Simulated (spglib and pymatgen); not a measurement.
Space group Cmcm (No. 63); a = 7.670 Å, b = 7.848 Å, c = 7.708 Å, α = 90.00°, β = 90.00°, γ = 90.00°

| atom | site | symmetry | x | y | z |
|---|---|---|---|---|---|
| Li | 4b | 2/m.. | 0.0000 | 0.5000 | 0.0000 |
| Li | 4c | m2m | 0.0000 | 0.1797 | 0.7500 |
| H | 16h | 1 | 0.1007 | 0.1885 | 0.0697 |
| Cl | 8g | ..m | 0.2563 | 0.0296 | 0.2500 |
| O | 8f | m.. | 0.0000 | 0.2390 | 0.0063 |

Task: Generate every atomic position in the conventional cell.

Result: 40 atoms, in fractional coordinates:

```
atom       x       y       z
----  ------  ------  ------
Li    0.0000  0.5000  0.0000
Li    0.0000  0.5000  0.5000
Li    0.5000  0.0000  0.0000
Li    0.5000  0.0000  0.5000
Li    0.0000  0.1797  0.7500
Li    0.0000  0.8203  0.2500
Li    0.5000  0.3203  0.2500
Li    0.5000  0.6797  0.7500
H     0.1007  0.1885  0.0697
H     0.1007  0.1885  0.4303
H     0.1007  0.8115  0.5697
H     0.1007  0.8115  0.9303
H     0.3993  0.3115  0.5697
H     0.3993  0.3115  0.9303
H     0.3993  0.6885  0.0697
H     0.3993  0.6885  0.4303
H     0.6007  0.3115  0.5697
H     0.6007  0.3115  0.9303
H     0.6007  0.6885  0.0697
H     0.6007  0.6885  0.4303
H     0.8993  0.1885  0.0697
H     0.8993  0.1885  0.4303
H     0.8993  0.8115  0.5697
H     0.8993  0.8115  0.9303
Cl    0.2437  0.4704  0.7500
Cl    0.2437  0.5296  0.2500
Cl    0.2563  0.0296  0.2500
Cl    0.2563  0.9704  0.7500
Cl    0.7437  0.0296  0.2500
Cl    0.7437  0.9704  0.7500
Cl    0.7563  0.4704  0.7500
Cl    0.7563  0.5296  0.2500
O     0.0000  0.2390  0.0063
O     0.0000  0.2390  0.4937
O     0.0000  0.7610  0.5063
O     0.0000  0.7610  0.9937
O     0.5000  0.2610  0.5063
O     0.5000  0.2610  0.9937
O     0.5000  0.7390  0.0063
O     0.5000  0.7390  0.4937
```

Structure: Materials Project mp-760502, relaxed with DFT. By spglib and pymatgen, symprec 0.01 Å.
